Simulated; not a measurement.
Excitons in Cs2LiScF6 (Fm-3m).

```xyz
10
Lattice="0.0000 4.3957 4.3957 4.3957 0.0000 4.3957 4.3957 4.3957 0.0000" Properties=species:S:1:pos:R:3 pbc="T T T"
Cs    6.5936    6.5936    6.5936
Cs    2.1979    2.1979    2.1979
Li    4.3957    4.3957    4.3957
Sc    0.0000    0.0000    0.0000
F     2.0631    4.3957    4.3957
F     4.3957    4.3957    2.0631
F     6.7284    4.3957    4.3957
F     4.3957    2.0631    4.3957
F     4.3957    6.7284    4.3957
F     4.3957    4.3957    6.7284
```

The cell and positions are those that the Materials Project relaxed with its own functionals (PBE, PBE+U or r2SCAN), kept fixed. Spin-orbit coupling is left out unless a run names it.

A Bethe-Salpeter run (PBE orbitals; 4×4×4 mesh, bands v20 to c7, scissors 4.473 eV, screening to 150 eV, broadening 0.15 eV) has a direct gap of 11.16 eV among its transition levels and RPA ε∞ of 2.30.

Question: How strongly is the lowest exciton bound, is it bright, and where is the triplet?

The lowest singlet lies at 8.127 eV, 3.037 eV below the direct gap of 11.165 eV; all 12 listed states are dark or nearly so. The lowest triplet lies 184 meV below the lowest singlet, which need not be its partner. Averaged over the axes and within the window, the tallest peak of ε₂ lies at 13.9 eV without the electron-hole interaction and at 11.1 eV with it (not always the same feature), and its height goes from 3.3 to 4.8; the share of the area under ε₂ that lies below the direct gap goes from 4 % (broadening alone) to 42 %. One cell of this mesh carries a screened Coulomb term of about 0.80 eV (Madelung constant of a cube times e² over ε∞ and the supercell's size), and the binding is 3.8 times that, so the term does not set it; only a second mesh can show it settled.

Limits: static screening, a rigid shift from a G0W0 run not at the basis limit; no spin-orbit coupling.

Cost of the run (G0W0 and BSE, PBE, Cs2LiScF6, 10 atoms, k-mesh 4×4×4, cutoff 420 eV, 276 empty bands, screening cutoff 150 eV, plasmon pole): 22 s of wall time on 1 × NVIDIA H100 80GB HBM3 (shared by up to 6 runs) with 2 threads of AMD EPYC 7R13 (Zen 3), shared host.

[Paths, hosts, dates, memory and timing lines, banners, echoed tables and standing remarks are left out of the program output.]

[Logs are printed without paths, hosts, clocks, repeated set-up lines and the standing remarks that a program may print on its own settings, such as how far it seeks lower states.]

[Runs of the session that timed out or met a known fault of the program may be left out.]

[Cells called generated may have been cut or substituted from an entry of the Crystallography Open Database or the Materials Project.]

[Hosts, paths, dates, database ids (printed as entryN), source tags and the programs' standing remarks are cut or masked in the printed files.]
